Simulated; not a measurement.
We look at the energy of configuration A over configuration B. The value is E(A) − E(B).

Cell A: a slab of TiN (rock salt, Fm-3m) cut along (111), 37 atoms, hexagonal cell of 9.01 Å (70.3 Å²), symmetry P3m1, 4.5 Å thick under 16 Å of vacuum, in-plane vectors held at the crystal's; planes from bottom to top: Ti9 | N9 | Ti | Ti8 | N9 | Co, its two faces unlike (dipole correction applied); added, foreign or displaced atoms, above the top plane: Co bound to 3 N at 1.94 Å; partly filled levels (a metallic host or states in the gap) with PBE; spin state with PBE: parallel moments, net moment 16.5 μB a cell, k-point mesh 3×3×1.
```yaml
crystal:
  lattice:
    - [9.00931, 0.00000, 0.00000]
    - [-4.50466, 7.80229, 0.00000]
    - [0.00000, 0.00000, 20.97225]
  atoms:
    - { symbol: Ti, position: [0.11338, 0.22336, 0.38591] }
    - { symbol: N, position: [0.00001, 0.99999, 0.43523] }
    - { symbol: Ti, position: [0.22489, 0.11305, 0.51121] }
    - { symbol: N, position: [0.11082, 0.22207, 0.54738] }
    - { symbol: Ti, position: [0.11116, 0.55565, 0.38848] }
    - { symbol: N, position: [0.00001, 0.33336, 0.43523] }
    - { symbol: Ti, position: [0.22489, 0.44517, 0.51121] }
    - { symbol: N, position: [0.11019, 0.55372, 0.54867] }
    - { symbol: Ti, position: [0.11116, 0.88884, 0.38848] }
    - { symbol: N, position: [0.99894, 0.66613, 0.43876] }
    - { symbol: Ti, position: [0.22222, 0.77778, 0.51237] }
    - { symbol: N, position: [0.11019, 0.88981, 0.54867] }
    - { symbol: Ti, position: [0.43963, 0.21259, 0.38260] }
    - { symbol: N, position: [0.33387, 0.00106, 0.43876] }
    - { symbol: Ti, position: [0.55483, 0.11305, 0.51121] }
    - { symbol: N, position: [0.44929, 0.23192, 0.55045] }
    - { symbol: Ti, position: [0.43963, 0.56037, 0.38260] }
    - { symbol: N, position: [0.33284, 0.33309, 0.43369] }
    - { symbol: Ti, position: [0.55556, 0.44444, 0.48705] }
    - { symbol: N, position: [0.44929, 0.55071, 0.55045] }
    - { symbol: Ti, position: [0.44435, 0.88884, 0.38848] }
    - { symbol: N, position: [0.33387, 0.66613, 0.43876] }
    - { symbol: Ti, position: [0.55483, 0.77511, 0.51121] }
    - { symbol: N, position: [0.44628, 0.88981, 0.54867] }
    - { symbol: Ti, position: [0.77664, 0.22336, 0.38591] }
    - { symbol: N, position: [0.66664, 0.99999, 0.43523] }
    - { symbol: Ti, position: [0.88889, 0.11111, 0.50917] }
    - { symbol: N, position: [0.77793, 0.22207, 0.54738] }
    - { symbol: Ti, position: [0.78741, 0.56037, 0.38260] }
    - { symbol: N, position: [0.66691, 0.33309, 0.43369] }
    - { symbol: Ti, position: [0.88695, 0.44517, 0.51121] }
    - { symbol: N, position: [0.76808, 0.55071, 0.55045] }
    - { symbol: Ti, position: [0.77664, 0.88662, 0.38591] }
    - { symbol: N, position: [0.66691, 0.66716, 0.43369] }
    - { symbol: Ti, position: [0.88695, 0.77511, 0.51121] }
    - { symbol: N, position: [0.77793, 0.88918, 0.54738] }
    - { symbol: Co, position: [0.55556, 0.44444, 0.59839] }
```

Cell B: a slab of TiN (rock salt, Fm-3m) cut along (111), 37 atoms, hexagonal cell of 9.01 Å (70.3 Å²), symmetry P3m1, 4.3 Å thick under 16 Å of vacuum, in-plane vectors held at the crystal's; planes from bottom to top: Ti9 | N9 | Ti9 | N9 | Co, its two faces unlike (dipole correction applied); added, foreign or displaced atoms, above the top plane: Co bound to 3 N at 1.88 Å; partly filled levels (a metallic host or states in the gap) with PBE; spin state with PBE: parallel moments, net moment 17.3 μB a cell, k-point mesh 3×3×1.
```yaml
crystal:
  lattice:
    - [9.00931, 0.00000, 0.00000]
    - [-4.50466, 7.80229, 0.00000]
    - [0.00000, 0.00000, 20.61893]
  atoms:
    - { symbol: Ti, position: [0.10944, 0.22139, 0.39081] }
    - { symbol: N, position: [0.99964, 0.99943, 0.44408] }
    - { symbol: Ti, position: [0.21816, 0.10298, 0.51229] }
    - { symbol: N, position: [0.11444, 0.22389, 0.56031] }
    - { symbol: Ti, position: [0.11140, 0.55526, 0.39079] }
    - { symbol: N, position: [0.99964, 0.33355, 0.44408] }
    - { symbol: Ti, position: [0.21816, 0.44851, 0.51229] }
    - { symbol: N, position: [0.11182, 0.55484, 0.55538] }
    - { symbol: Ti, position: [0.11140, 0.88947, 0.39079] }
    - { symbol: N, position: [0.00000, 0.66667, 0.44192] }
    - { symbol: Ti, position: [0.22357, 0.77845, 0.51781] }
    - { symbol: N, position: [0.11182, 0.89032, 0.55538] }
    - { symbol: Ti, position: [0.44528, 0.22139, 0.39081] }
    - { symbol: N, position: [0.33312, 0.99943, 0.44408] }
    - { symbol: Ti, position: [0.55467, 0.11200, 0.52052] }
    - { symbol: N, position: [0.44278, 0.22389, 0.56031] }
    - { symbol: Ti, position: [0.44528, 0.55723, 0.39081] }
    - { symbol: N, position: [0.33333, 0.33333, 0.43983] }
    - { symbol: Ti, position: [0.56368, 0.44851, 0.51229] }
    - { symbol: N, position: [0.44278, 0.55223, 0.56031] }
    - { symbol: Ti, position: [0.44640, 0.88986, 0.39424] }
    - { symbol: N, position: [0.33312, 0.66703, 0.44408] }
    - { symbol: Ti, position: [0.55467, 0.77601, 0.52052] }
    - { symbol: N, position: [0.44364, 0.88848, 0.55796] }
    - { symbol: Ti, position: [0.77680, 0.22027, 0.39424] }
    - { symbol: N, position: [0.66667, 0.00000, 0.44604] }
    - { symbol: Ti, position: [0.89066, 0.11200, 0.52052] }
    - { symbol: N, position: [0.77818, 0.22303, 0.55796] }
    - { symbol: Ti, position: [0.77720, 0.55526, 0.39079] }
    - { symbol: N, position: [0.66724, 0.33355, 0.44408] }
    - { symbol: Ti, position: [0.88822, 0.44310, 0.51781] }
    - { symbol: N, position: [0.77635, 0.55484, 0.55538] }
    - { symbol: Ti, position: [0.77680, 0.88986, 0.39424] }
    - { symbol: N, position: [0.66724, 0.66703, 0.44408] }
    - { symbol: Ti, position: [0.88822, 0.77845, 0.51781] }
    - { symbol: N, position: [0.77818, 0.88848, 0.55796] }
    - { symbol: Co, position: [0.33333, 0.33333, 0.59805] }
```

All numbers come from an electronic-structure code, plane waves with PAW, the program's default PAW set, cutoff 420 eV. The structures are at rest with PBE, within the held lattices. Neutral cells; Fermi-Dirac smearing of at most 0.05 eV in the solids, energies taken to zero width. Larger cells are relaxed from a start prepared with the learned potential CHGNet, on a coarser mesh till forces fall under 0.03 eV/Å, which some starts already meet. A dispersion term (D3(BJ), or D4 for r2SCAN) was computed beside these levels and is taken off wherever the name lacks it. Static lattices, no vibrational contributions. Cells are local rest points, mostly with their start's symmetry. No Hubbard U is applied. Spin states are those reached from the starting moments, not proven ground states. No correction for cell size. Cell A has symmetry P3m1 and got no random move, so less symmetric positions, which may lie lower, weren't tried. Cell B has symmetry P3m1 and got no random move, so less symmetric positions, which may lie lower, weren't tried.

Q: Give the value at the level PBE.

A: 1.12 eV for A less B, so B lies lower.
